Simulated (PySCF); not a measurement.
Gas-phase reaction: SnF₂ + O₂ → SnO + F₂O

Method: PySCF energies plus ideal-gas RRHO corrections (1 bar). † marks an energy on the PBE0/def2-TZVP geometry and frequencies. MP2 and CCSD(T) freeze the core. Open shells (unrestricted): O₂ (multiplicity 3); the rest are closed-shell singlets. B3LYP is the form with VWN-RPA correlation. Sn: scalar-relativistic def2 core potential, no spin-orbit coupling. MP2 isn't extrapolated to the basis-set limit; its ΔH°(298 K) is 595.0 kJ in def2-SVP and 567.4 kJ in def2-TZVPP. CCSD(T) isn't extrapolated to the basis-set limit; its ΔH°(298 K) is 582.3 kJ in def2-SVP and 564.8 kJ in def2-TZVPP. The harmonic model lacks anharmonicity and excited electronic states, which grow with temperature; levels with a mode under 35 cm⁻¹ are left out. Warning, large T1 diagnostic: SnO (CCSD(T)/def2-SVP†, CCSD(T)/def2-TZVPP†).

ΔH° and ΔS° at 298 K: B3LYP/def2-TZVP† 590 kJ, -9 J/K; CCSD(T)/def2-SVP† 582 kJ, -9 J/K; CCSD(T)/def2-TZVPP† 565 kJ, -9 J/K; MP2/def2-TZVPP† 567 kJ, -9 J/K; PBE/def2-TZVP† 544 kJ, -9 J/K.

**Question.** With the heat capacities included, give log10 K (1 bar) at 600, 800, 1000, 1200, 2500 K from B3LYP/def2-TZVP†, CCSD(T)/def2-SVP†, CCSD(T)/def2-TZVPP†, MP2/def2-TZVPP†, PBE/def2-TZVP†.

**Answer.** 
```json
[
 {"T (K)": "600", "B3LYP/def2-TZVP†": "-51.9", "CCSD(T)/def2-SVP†": "-51.2", "CCSD(T)/def2-TZVPP†": "-49.7", "MP2/def2-TZVPP†": "-49.9", "PBE/def2-TZVP†": "-47.9"},
 {"T (K)": "800", "B3LYP/def2-TZVP†": "-39.1", "CCSD(T)/def2-SVP†": "-38.6", "CCSD(T)/def2-TZVPP†": "-37.4", "MP2/def2-TZVPP†": "-37.6", "PBE/def2-TZVP†": "-36.1"},
 {"T (K)": "1000", "B3LYP/def2-TZVP†": "-31.4", "CCSD(T)/def2-SVP†": "-31.0", "CCSD(T)/def2-TZVPP†": "-30.1", "MP2/def2-TZVPP†": "-30.2", "PBE/def2-TZVP†": "-29.0"},
 {"T (K)": "1200", "B3LYP/def2-TZVP†": "-26.2", "CCSD(T)/def2-SVP†": "-25.9", "CCSD(T)/def2-TZVPP†": "-25.1", "MP2/def2-TZVPP†": "-25.3", "PBE/def2-TZVP†": "-24.3"},
 {"T (K)": "2500", "B3LYP/def2-TZVP†": "-12.9", "CCSD(T)/def2-SVP†": "-12.7", "CCSD(T)/def2-TZVPP†": "-12.4", "MP2/def2-TZVPP†": "-12.4", "PBE/def2-TZVP†": "-12.0"}
]
```
